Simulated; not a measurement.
Molecule: BeF, net charge 1, singlet state. 
Geometry from a B3LYP-D3(BJ)/def2-TZVP optimisation:
```
Be
F 1 1.3229
```
Charge +1, spin multiplicity 1.

Wanted: vertical ionisation energy (to the doublet state of charge +2; each state is the SCF solution reached for its spin), in eV. Correlated levels leave the core frozen unless marked. Open shells are spin-unrestricted. Spin-orbit coupling is left out. No relativistic terms. CBS marks a two-point X^-3 extrapolation of the correlation energy; Hartree-Fock from the larger set.

CCSD(T)/CBS(def2-TZVPPD,def2-QZVPPD) gives 23.27 eV.

**Question.** Another calculation gave 23.23 eV. Which level was it?
(A) BHLYP/def2-TZVPD
(B) SVWN5/def2-TZVPD
(C) PBE/def2-TZVPD
(D) wB97X-V/def2-TZVPD

**Answer.** D, wB97X-V/def2-TZVPD. The others give 22.88 (BHLYP), 24.01 (SVWN5), 23.52 (PBE) eV.
